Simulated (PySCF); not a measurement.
Gas-phase reaction: 3 GeH₂ + 3 GeH₃F = GeF₃ + 5 GeH₃

Method: PySCF energies plus ideal-gas RRHO corrections (1 bar). † marks an energy on the PBE0/def2-TZVP geometry and frequencies; other levels use their own. CCSD(T) freezes the core. Open shells (unrestricted): GeF₃ (multiplicity 2), GeH₃ (multiplicity 2); the rest are closed-shell singlets. Ge: all electrons, no relativistic terms. GeH₂, GeF₃, GeH₃: computed as isolated molecules; such fragments, hydroxides, amides, oligomers or adducts are transient or little studied in the gas. CCSD(T) isn't extrapolated to the basis-set limit.

CCSD(T)/def2-SVP† gives ΔH°(298 K) = 263 kJ.

**Question.** What do r2SCAN/def2-TZVP†, PBE/def2-SVP, HF/def2-TZVP† give?

**Answer.** r2SCAN/def2-TZVP†: 188 kJ; PBE/def2-SVP: 245 kJ; HF/def2-TZVP†: 131 kJ. For scale, ΔH°(298 K) is 263 kJ at this level, 295 kJ at ωB97M-V/def2-TZVP†, and runs from 131 to 651 kJ over the 20 levels computed.
